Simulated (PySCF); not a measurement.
Gas-phase reaction: 3 Sn(CH3)4 = 3 SnH2 + 2 CH3C(CH3)2CH3 + 2 CH3

Computed with PySCF (xtb for GFN2) and rigid-rotor harmonic-oscillator thermochemistry at 1 bar. † marks an energy on the PBE0/def2-TZVP geometry and frequencies; other levels use their own. MP2 freezes the core. Open shells (unrestricted): CH3 (multiplicity 2); the rest are closed-shell singlets. GFN2 has no spin-polarisation term. Sn: scalar-relativistic def2 core potential, no spin-orbit coupling. SnH2: computed as isolated molecules; such fragments, hydroxides, amides, oligomers or adducts are transient or little studied in the gas. MP2 isn't extrapolated to the basis-set limit.

M06-2X/def2-TZVP† gives ΔH°(298 K) = 753 kJ.

Q: What do MP2/def2-TZVPP†, MP2/def2-SVP†, GFN2-xTB give?

A: MP2/def2-TZVPP†: 809 kJ; MP2/def2-SVP†: 642 kJ; GFN2-xTB: -170 kJ. For scale, ΔH°(298 K) is 753 kJ at this level, 713 kJ at ωB97M-V/def2-TZVP†, and runs from -170 to 809 kJ over the 16 levels computed.
